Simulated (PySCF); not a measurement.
Gas-phase reaction: Si(OH)₄ = SiO(OH)₂ + 2 H + O

Energies from PySCF, thermal terms from the rigid-rotor harmonic-oscillator model, ideal gas at 1 bar. † marks an energy on the PBE0/def2-TZVP geometry and frequencies; other levels use their own. MP2 freezes the core. Open shells (unrestricted): H (multiplicity 2), O (multiplicity 3); the rest are closed-shell singlets. Spin-orbit splitting is ignored; it lowers the true energy and changes the entropy of O. SiO(OH)₂: computed as isolated molecules; such fragments, hydroxides, amides, oligomers or adducts are transient or little studied in the gas. MP2 isn't extrapolated to the basis-set limit.

| level | ΔH°(298 K), kJ |
|---|---|
| BLYP/def2-TZVP† | 1156 |
| MP2/def2-TZVPP† | 1201 |
| PBE/def2-SVP | 1182 |
| PBE/def2-TZVP† | (withheld) |
| PBE0/def2-SVP† | (withheld) |

Q: What belongs in the gaps?

A: 
- PBE/def2-TZVP†, ΔH°(298 K), kJ: 1181
- PBE0/def2-SVP†, ΔH°(298 K), kJ: 1179
